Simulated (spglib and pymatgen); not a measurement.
```cif
data_Ca4Cr4F16
_chemical_formula_sum 'Ca4 Cr4 F16'
_space_group_name_H-M_alt 'I4/mcm'
_space_group_IT_number 140
_space_group_name_Hall '-I 4 2c'
_cell_length_a 5.42835
_cell_length_b 5.42835
_cell_length_c 10.58445
_cell_angle_alpha 90.000
_cell_angle_beta 90.000
_cell_angle_gamma 90.000
loop_
_atom_site_label
_atom_site_type_symbol
_atom_site_symmetry_multiplicity
_atom_site_Wyckoff_symbol
_atom_site_fract_x
_atom_site_fract_y
_atom_site_fract_z
_atom_site_occupancy
Ca1 Ca 4 a 0.00000 0.00000 0.25000 1
Cr1 Cr 4 d 0.00000 0.50000 0.00000 1
F1 F 16 l 0.18396 0.31604 0.13019 1
```

### Question
Compute the powder pattern for Cu Kα radiation (λ = 1.54184 Å).

### Answer
Simulated powder pattern, Cu Kα, λ = 1.54184 Å (kinematic, ideal powder, no thermal factors, no anomalous dispersion; the 30 strongest lines at most, above 1 %, up to 2θ = 90°):

```tsv
2θ (°)	d (Å)	I/Imax (%)	hkl
23.17	3.838	5.9	(110)
28.73	3.107	100	(112)
33.00	2.714	6.7	(200)
37.23	2.415	1.2	(202)
38.03	2.366	13	(211)
45.35	2.000	9.1	(213)
47.37	1.919	21	(220)
48.02	1.895	51	(204)
56.35	1.633	27	(312)
57.50	1.603	13	(116)
57.79	1.595	2.1	(215)
59.50	1.554	4.7	(224)
64.73	1.440	2.5	(314)
69.23	1.357	2.8	(400)
71.28	1.323	4.1	(008)
72.32	1.306	2.1	(411)
73.83	1.283	1.6	(217)
74.10	1.279	1.4	(330)
76.62	1.244	4.3	(332)
77.36	1.233	2.1	(413)
77.60	1.230	8.0	(316)
78.86	1.214	4.6	(420)
79.35	1.208	4.7	(404)
80.82	1.189	1.3	(208)
88.65	1.103	5.9	(424)
```

Structure: Materials Project mp-1388114, relaxed with DFT. (spglib and pymatgen; tolerance 0.01 Å.)
